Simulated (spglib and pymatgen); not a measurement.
Sr4Mn2Cu3(SO)4 in Ibam

```cif
data_Cu12Mn8O16S16Sr16
_chemical_formula_sum 'Sr16 Mn8 Cu12 S16 O16'
_space_group_name_H-M_alt 'Ibam'
_space_group_IT_number 72
_space_group_name_Hall '-I 2 2c'
_cell_length_a 5.72538
_cell_length_b 11.45923
_cell_length_c 17.23671
_cell_angle_alpha 90.000
_cell_angle_beta 90.000
_cell_angle_gamma 90.000
loop_
_atom_site_label
_atom_site_type_symbol
_atom_site_symmetry_multiplicity
_atom_site_Wyckoff_symbol
_atom_site_fract_x
_atom_site_fract_y
_atom_site_fract_z
_atom_site_occupancy
Sr1 Sr 16 k 0.24380 0.37610 0.10040 1
Mn1 Mn 8 j 0.24540 0.12580 0.00000 1
Cu1 Cu 8 g 0.00000 0.25460 0.25000 1
Cu2 Cu 4 a 0.00000 0.00000 0.25000 1
S1 S 16 k 0.24150 0.12730 0.17220 1
O1 O 8 j 0.49320 0.25030 0.00000 1
O2 O 4 d 0.00000 0.50000 0.00000 1
O3 O 4 c 0.00000 0.00000 0.00000 1
```

Problem. Describe the stacking of atomic layers parallel to (010) and the surface mesh of an ideal cut.

Solution. Surface mesh 5.725 Å × 17.237 Å, angle 90.0°, area 98.69 Å². The stacking repeats (up to a lateral shift) every 5.730 Å. Layers (atoms within 0.1 Å grouped), per mesh:

```json
[
 {"layer": "1", "height (Å)": "0.02", "atoms": "Sr4 Mn2 S4", "gap to next (Å)": "1.43"},
 {"layer": "2", "height (Å)": "1.45", "atoms": "Cu4 O4", "gap to next (Å)": "1.43"},
 {"layer": "3", "height (Å)": "2.87", "atoms": "S4 Mn2 Sr4", "gap to next (Å)": "1.44"},
 {"layer": "4", "height (Å)": "4.31", "atoms": "Cu2 O4", "gap to next (Å)": "1.44"}
]
```

The structure is the DFT-relaxed one (GGA, GGA+U or r2SCAN) of Materials Project entry mp-555856. By spglib and pymatgen, symprec 0.01 Å.
